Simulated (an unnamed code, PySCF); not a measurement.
Process, species as SMILES: COB(C)C [methoxy(dimethyl)borane] + H+ → C[OH+]B(C)C
Structures are relaxed separately at B3LYP-D3(BJ)/def2-TZVP in the unnamed code, one conformer each, not searched for the lowest. Frequencies are from the unnamed code or PySCF.

Property: proton affinity (enthalpy at 298 K, with B3LYP-D3(BJ) rigid-rotor harmonic-oscillator terms), positive where the reaction releases energy, in kcal/mol. Correlated levels leave the core frozen unless marked. Spin-orbit coupling is left out. No relativistic terms. CBS(X,Y): correlation extrapolated as X^-3; Hartree-Fock from the larger set.

```csv
level,program,proton affinity (kcal/mol)
B97M-V/def2-TZVPD,unnamed code,191.1
r2SCAN0/def2-TZVPD,unnamed code,191.3
B2GP-PLYP/def2-TZVPD,unnamed code,?
B2PLYP-D3(BJ)/def2-TZVPD,unnamed code + dftd3,189.8
PBE-QIDH/def2-TZVPD,unnamed code,?
CCSD/6-31G*,unnamed code,190.2
"CCSD(T)/CBS(cc-pVTZ,cc-pVQZ)",unnamed code,?
```

What belongs in the gaps?


- B2GP-PLYP/def2-TZVPD, proton affinity (kcal/mol): 189.5
- PBE-QIDH/def2-TZVPD, proton affinity (kcal/mol): 190.6
- CCSD(T)/CBS(cc-pVTZ,cc-pVQZ), proton affinity (kcal/mol): 190.4
